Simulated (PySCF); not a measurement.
Gas-phase reaction: 2 MgClF + 2 F → 2 MgF2 + Cl2

Computed with PySCF and rigid-rotor harmonic-oscillator thermochemistry at 1 bar. 'Table' is the NASA 1993 thermochemical table (part measured, part estimated). † marks an energy on the PBE0/def2-TZVP geometry and frequencies; other levels use their own. MP2 freezes the core. 6-31G* has spherical d functions here. Open shells (unrestricted): F (multiplicity 2); the rest are closed-shell singlets. Spin-orbit splitting is ignored; it lowers the true energy and changes the entropy of F. For Mg the outer core is correlated in a valence basis, which is rough. MP2 isn't extrapolated to the basis-set limit. The table's entry may be an old estimate for MgClF, MgF2 (not checked at source).

MP2/def2-TZVPP† gives ΔH°(298 K) = -502.6 kJ.

### Question
What does HF/6-31G* give, and where does the table lie?

### Answer
HF/6-31G*: -147.0 kJ. Table: -474.3 kJ.
